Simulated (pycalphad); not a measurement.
Source of the numbers: pycalphad with the COST 507 light-alloy database (1999); pressure 1 atm. The database dates from 1999; later assessments differ in places, in temperatures and in the compounds included. Amounts are mole fractions of atoms.

**Question.** Give the equilibrium state of Cr-0.22Zn (at.%) at 697 °C.

**Answer.** BCC_A2, fraction 0.998, with <0.01 Zn at.%; LIQUID, fraction 0.002, with 98.2 Zn at.%.

**Question.** Give the equilibrium state of Cr-0.22Zn (at.%) at 457 °C.

**Answer.** 
```
T = 730.00 K, P = 101325 Pa, N = 1 mol of atoms
G = -22809 J/mol, H = 11307 J/mol, S = 46.73 J/(mol K)  (SER reference)
chemical potentials (J/mol): Cr -22777, Zn -37034
phase             fraction      x(Cr)      x(Zn)
BCC_A2              0.9977     1.0000   4.92e-05
CRZN13              0.0023     0.0714     0.9286
```

Database names, with the compositions (at.%) that they take in these runs: CRZN13: Zn 93 Cr 7. BCC_A2 is bcc.
